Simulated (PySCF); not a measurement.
Gas-phase reaction: Ge3H8 + 4 H ⇌ 3 GeH4

Energies from PySCF, thermal terms from the rigid-rotor harmonic-oscillator model, ideal gas at 1 bar. † marks an energy on the PBE0/def2-TZVP geometry and frequencies. MP2 freezes the core. Open shells (unrestricted): H (multiplicity 2); the rest are closed-shell singlets. Ge: all electrons, no relativistic terms. MP2 isn't extrapolated to the basis-set limit; its ΔH°(298 K) is -764.5 kJ in def2-SVP and -776.2 kJ in def2-TZVPP. The harmonic model lacks anharmonicity and excited electronic states, which grow with temperature; levels with a mode under 35 cm⁻¹ are left out. Internal rotation in Ge3H8 is treated as a harmonic vibration of one conformer, which makes the entropy rough.

```json
[
 {"level": "HF/def2-TZVP†", "ΔE electronic, kJ": "-724", "ΔH°(298 K), kJ": "-671", "ΔS°(298 K), J/K": "-194", "ΔG°(1200 K), kJ": "-391"},
 {"level": "M06-2X/def2-TZVP†", "ΔE electronic, kJ": "-870", "ΔH°(298 K), kJ": "-817", "ΔS°(298 K), J/K": "-194", "ΔG°(1200 K), kJ": "-537"},
 {"level": "MP2/def2-SVP†", "ΔE electronic, kJ": "-818", "ΔH°(298 K), kJ": "-765", "ΔS°(298 K), J/K": "-194", "ΔG°(1200 K), kJ": "-484"},
 {"level": "MP2/def2-TZVPP†", "ΔE electronic, kJ": "-829", "ΔH°(298 K), kJ": "-776", "ΔS°(298 K), J/K": "-194", "ΔG°(1200 K), kJ": "-496"},
 {"level": "PBE0/def2-QZVP†", "ΔE electronic, kJ": "-852", "ΔH°(298 K), kJ": "-799", "ΔS°(298 K), J/K": "-194", "ΔG°(1200 K), kJ": "-519"},
 {"level": "PBE0/def2-SVP†", "ΔE electronic, kJ": "-849", "ΔH°(298 K), kJ": "-796", "ΔS°(298 K), J/K": "-194", "ΔG°(1200 K), kJ": "-516"},
 {"level": "LDA/def2-TZVP†", "ΔE electronic, kJ": "-917", "ΔH°(298 K), kJ": "-864", "ΔS°(298 K), J/K": "-194", "ΔG°(1200 K), kJ": "-584"},
 {"level": "ωB97M-V/def2-TZVP†", "ΔE electronic, kJ": "-884", "ΔH°(298 K), kJ": "-831", "ΔS°(298 K), J/K": "-194", "ΔG°(1200 K), kJ": "-551"},
 {"level": "ωB97X-V/def2-TZVP†", "ΔE electronic, kJ": "-882", "ΔH°(298 K), kJ": "-829", "ΔS°(298 K), J/K": "-194", "ΔG°(1200 K), kJ": "-548"}
]
```
ΔH° is lowest at LDA/def2-TZVP† and highest at HF/def2-TZVP†. No reference value is set beside these.
